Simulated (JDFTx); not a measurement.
An input for JDFTx (a modified build) (Ni(100), CANDLE, water, 1 M KF; bohr, hartree) and the course of its log:

```
lattice \
  4.6436280312 0.0000000000 0.0000000000 \
  0.0000000000 4.6436280312 0.0000000000 \
  0.0000000000 0.0000000000 43.4637008664
coords-type Lattice
ion Ni 0.0000000000 0.0000000000 -0.1510934780 0
ion Ni 0.5000000000 0.5000000000 -0.0755467390 0
ion Ni 0.0000000000 0.0000000000 0.0000000000 0
ion Ni 0.5000000000 0.5000000000 0.0755467390 0
ion Ni 0.0000000000 0.0000000000 0.1510934780 0
ion-species pseudo/ni_pbe_v1.4.upf
elec-cutoff 20 100
elec-ex-corr gga-PBE
coulomb-interaction Slab 001
coulomb-truncation-embed 0 0 0
kpoint-folding 10 10 1
elec-smearing Fermi 0.02
elec-n-bands 65
spintype z-spin
elec-initial-magnetization 3.5 no
initial-magnetic-moments Ni 0.7 0.7 0.7 0.7 0.7
electronic-scf nIterations 100 energyDiffThreshold 1e-08 mixFraction 0.3
fluid LinearPCM
pcm-variant CANDLE
fluid-solvent H2O
fluid-cation K+ 1
fluid-anion F- 1
fluid-minimize nIterations 400 knormThreshold 1e-11
wavefunction read 02_vac.wfns
elec-initial-eigenvals 02_vac.eigenvals
dump-name 02_f0.$VAR
dump End State Ecomponents EigStats BandEigs Forces ElecDensity IonicPositions Fillings Kpoints Dtot FluidDebug BoundCharge FluidDensity
```

```
[one cycle in 5 is shown, and the last three; fluid-solver lines are left out]
	FillingsUpdate:  mu: -0.169746570  nElectrons: 90.000000  magneticMoment: [ Abs: 0.00003  Tot: -0.00003 ]
SCF: Cycle:  0   F: -856.264712247626790   dF: +1.327e-05   |Residual|: 1.651e-03   |deigs|: 1.646e-04
	FillingsUpdate:  mu: -0.168154600  nElectrons: 90.000000  magneticMoment: [ Abs: 0.00002  Tot: -0.00002 ]
SCF: Cycle:  5   F: -856.264744420739476   dF: -1.004e-05   |Residual|: 7.079e-04   |deigs|: 3.687e-04
	FillingsUpdate:  mu: -0.166679815  nElectrons: 90.000000  magneticMoment: [ Abs: 0.00013  Tot: -0.00000 ]
SCF: Cycle: 10   F: -856.264748075344983   dF: -9.154e-08   |Residual|: 1.350e-04   |deigs|: 1.487e-04
	FillingsUpdate:  mu: -0.166717718  nElectrons: 90.000000  magneticMoment: [ Abs: 0.00008  Tot: +0.00000 ]
SCF: Cycle: 15   F: -856.264747493805430   dF: +6.379e-07   |Residual|: 2.842e-04   |deigs|: 2.118e-04
	FillingsUpdate:  mu: -0.166660721  nElectrons: 90.000000  magneticMoment: [ Abs: 0.00003  Tot: +0.00000 ]
SCF: Cycle: 20   F: -856.264748210137896   dF: +2.724e-08   |Residual|: 8.637e-05   |deigs|: 9.105e-05
	FillingsUpdate:  mu: -0.166668048  nElectrons: 90.000000  magneticMoment: [ Abs: 0.00000  Tot: +0.00000 ]
SCF: Cycle: 25   F: -856.264748245642750   dF: -7.171e-08   |Residual|: 3.426e-05   |deigs|: 3.128e-05
	FillingsUpdate:  mu: -0.166652714  nElectrons: 90.000000  magneticMoment: [ Abs: 0.00000  Tot: +0.00000 ]
SCF: Cycle: 30   F: -856.264748233248156   dF: +1.678e-08   |Residual|: 4.917e-05   |deigs|: 2.793e-05
	FillingsUpdate:  mu: -0.166661827  nElectrons: 90.000000  magneticMoment: [ Abs: 0.00000  Tot: +0.00000 ]
SCF: Cycle: 35   F: -856.264748249746276   dF: -4.079e-08   |Residual|: 2.611e-05   |deigs|: 1.275e-05
	FillingsUpdate:  mu: -0.166662091  nElectrons: 90.000000  magneticMoment: [ Abs: 0.00000  Tot: +0.00000 ]
SCF: Cycle: 40   F: -856.264748250842104   dF: -3.941e-08   |Residual|: 2.130e-05   |deigs|: 1.449e-05
	FillingsUpdate:  mu: -0.166645036  nElectrons: 90.000000  magneticMoment: [ Abs: 0.00000  Tot: +0.00000 ]
SCF: Cycle: 45   F: -856.264748249595073   dF: -2.890e-08   |Residual|: 3.011e-05   |deigs|: 2.964e-05
	FillingsUpdate:  mu: -0.166646023  nElectrons: 90.000000  magneticMoment: [ Abs: 0.00000  Tot: +0.00000 ]
SCF: Cycle: 50   F: -856.264748247696843   dF: -2.767e-08   |Residual|: 4.204e-05   |deigs|: 2.801e-05
	FillingsUpdate:  mu: -0.166660961  nElectrons: 90.000000  magneticMoment: [ Abs: 0.00000  Tot: +0.00000 ]
SCF: Cycle: 55   F: -856.264748251748756   dF: -2.952e-08   |Residual|: 1.436e-05   |deigs|: 1.932e-05
	FillingsUpdate:  mu: -0.166661181  nElectrons: 90.000000  magneticMoment: [ Abs: 0.00000  Tot: +0.00000 ]
SCF: Cycle: 60   F: -856.264748252401546   dF: -8.604e-08   |Residual|: 1.544e-05   |deigs|: 2.478e-05
	FillingsUpdate:  mu: -0.166682374  nElectrons: 90.000000  magneticMoment: [ Abs: 0.00000  Tot: +0.00000 ]
SCF: Cycle: 65   F: -856.264748066183415   dF: +1.788e-07   |Residual|: 1.610e-04   |deigs|: 2.769e-05
	FillingsUpdate:  mu: -0.166650894  nElectrons: 90.000000  magneticMoment: [ Abs: 0.00000  Tot: +0.00000 ]
SCF: Cycle: 70   F: -856.264748204198895   dF: +4.533e-08   |Residual|: 7.667e-05   |deigs|: 1.119e-05
	FillingsUpdate:  mu: -0.166683398  nElectrons: 90.000000  magneticMoment: [ Abs: 0.00000  Tot: +0.00000 ]
SCF: Cycle: 75   F: -856.264748204664443   dF: +4.320e-08   |Residual|: 7.343e-05   |deigs|: 3.826e-05
	FillingsUpdate:  mu: -0.166672238  nElectrons: 90.000000  magneticMoment: [ Abs: 0.00000  Tot: +0.00000 ]
SCF: Cycle: 80   F: -856.264748247105445   dF: -1.745e-08   |Residual|: 4.201e-05   |deigs|: 2.450e-05
	FillingsUpdate:  mu: -0.166663558  nElectrons: 90.000000  magneticMoment: [ Abs: 0.00000  Tot: +0.00000 ]
SCF: Cycle: 85   F: -856.264748253342646   dF: +9.140e-11   |Residual|: 6.311e-06   |deigs|: 8.630e-07
	FillingsUpdate:  mu: -0.166663519  nElectrons: 90.000000  magneticMoment: [ Abs: 0.00000  Tot: -0.00000 ]
SCF: Cycle: 90   F: -856.264748253335370   dF: +1.182e-11   |Residual|: 5.410e-06   |deigs|: 6.678e-06
	FillingsUpdate:  mu: -0.166663505  nElectrons: 90.000000  magneticMoment: [ Abs: 0.00001  Tot: -0.00000 ]
SCF: Cycle: 95   F: -856.264748253396760   dF: +1.114e-11   |Residual|: 5.684e-06   |deigs|: 4.184e-06
	FillingsUpdate:  mu: -0.166656401  nElectrons: 90.000000  magneticMoment: [ Abs: 0.00001  Tot: +0.00000 ]
SCF: Cycle: 97   F: -856.264747482314306   dF: +7.704e-07   |Residual|: 3.823e-04   |deigs|: 1.594e-05
	FillingsUpdate:  mu: -0.166664917  nElectrons: 90.000000  magneticMoment: [ Abs: 0.00000  Tot: +0.00000 ]
SCF: Cycle: 98   F: -856.264748248953993   dF: -7.666e-07   |Residual|: 3.095e-05   |deigs|: 3.602e-05
	FillingsUpdate:  mu: -0.166650823  nElectrons: 90.000000  magneticMoment: [ Abs: 0.00000  Tot: +0.00000 ]
SCF: Cycle: 99   F: -856.264748192635579   dF: +5.632e-08   |Residual|: 9.161e-05   |deigs|: 1.376e-05
SCF: None of the convergence criteria satisfied after 100 iterations.
IonicMinimize: Iter:   0  F: -856.264748192635579  |grad|_K:  0.000e+00
IonicMinimize: Converged (|grad|_K<1.000000e-04).
```

This run gave no converged result. The loop ran out of cycles short of its threshold. It has stalled and not diverged: the last ten energies span 8e-07 Ha, so the total is near its end, but levels, forces and charges aren't shown converged.
